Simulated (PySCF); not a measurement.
Gas-phase reaction: 2 SF₄ + S₂ ⇌ 4 SF₂

Method: PySCF energies (xtb for GFN2) plus ideal-gas RRHO corrections (1 bar). The comparison is the NASA 1993 polynomial table, which mixes measured and estimated data. S°(298 K) at PBE0/def2-TZVP differs from the NASA 1993 table for SF₄ (-5 J/mol/K); whether the harmonic model or the table's entry is off was not settled. † marks an energy on the PBE0/def2-TZVP geometry and frequencies; other levels use their own. CCSD(T) freezes the core. Open shells (unrestricted): S₂ (multiplicity 3); the rest are closed-shell singlets. GFN2 has no spin-polarisation term. For this reaction the table lies outside the span of B3LYP, CCSD(T), M06-2X, MP2, PBE0, r2SCAN, ωB97M-V, ωB97X-V in their largest bases here; which side is off was not settled. CCSD(T) isn't extrapolated to the basis-set limit; its ΔH°(298 K) is 162.1 kJ in def2-SVP and 237.4 kJ in def2-TZVPP. The harmonic model lacks anharmonicity and excited electronic states, which grow with temperature; levels with a mode under 35 cm⁻¹ are left out. The table's entry may be an old estimate for SF₄, S₂, SF₂ (not checked at source).

ΔH° and ΔS° at 298 K: table 211 kJ, 203 J/K; CCSD(T)/def2-SVP† 162 kJ, 213 J/K; GFN2-xTB 642 kJ, 194 J/K; HF/def2-TZVP† 169 kJ, 213 J/K; PBE/def2-TZVP† 284 kJ, 213 J/K; ωB97X-V/def2-TZVP† 234 kJ, 213 J/K.

Question: With the heat capacities included, give log10 K at 500, 800, 1600, 1800, 2500 K for each.

Answer: 
```tsv
T (K)	table	CCSD(T)/def2-SVP†	GFN2-xTB	HF/def2-TZVP†	PBE/def2-TZVP†	ωB97X-V/def2-TZVP†
500	-11.5	-5.8	-57.0	-6.5	-18.6	-13.4
800	-3.4	0.4	-32.0	-0.1	-7.6	-4.4
1600	3.0	5.2	-11.5	5.0	1.2	2.9
1800	3.7	5.7	-9.3	5.5	2.2	3.6
2500	5.1	6.8	-4.4	6.6	4.2	5.3
```
Ten kJ in ΔG° is worth 1.04 decades in K at 500 K and 0.21 at 2500 K. Holding ΔH° and ΔS° at their 298 K values would give 6.2 (table), 7.8 (CCSD(T)/def2-SVP†), -3.3 (GFN2-xTB) at 2500 K.
